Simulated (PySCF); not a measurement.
Gas-phase reaction: I₂ + 5 F₂ → 2 IF₅

Computed with PySCF (xtb for GFN2) and rigid-rotor harmonic-oscillator thermochemistry at 1 bar. † marks an energy on the PBE0/def2-TZVP geometry and frequencies; other levels use their own. MP2 freezes the core. All species are closed-shell singlets. I: scalar-relativistic def2 core potential, no spin-orbit coupling. MP2 isn't extrapolated to the basis-set limit; its ΔH°(298 K) is -1430.6 kJ in def2-SVP and -1755.1 kJ in def2-TZVPP. The harmonic model lacks anharmonicity and excited electronic states, which grow with temperature; levels with a mode under 35 cm⁻¹ are left out.

```tsv
level	ΔE electronic, kJ	ΔH°(298 K), kJ	ΔS°(298 K), J/K	ΔG°(1600 K), kJ
GFN2-xTB	-1159	-1146	-537	-342
HF/def2-TZVP†	-1570	-1557	-594	-656
M06-2X/def2-TZVP†	-1732	-1718	-594	-817
MP2/def2-SVP†	-1444	-1431	-594	-530
PBE/def2-SVP	-1516	-1502	-576	-631
PBE/def2-TZVP†	-1749	-1735	-594	-834
PBE0/def2-QZVP†	-1829	-1815	-594	-914
PBE0/def2-SVP†	-1432	-1419	-594	-518
r2SCAN/def2-TZVP†	-1834	-1820	-594	-919
ωB97M-V/def2-TZVP†	-1725	-1712	-594	-811
ωB97X-V/def2-TZVP†	-1734	-1721	-594	-820
```
ΔH° is lowest at r2SCAN/def2-TZVP† and highest at GFN2-xTB. No reference value is set beside these.
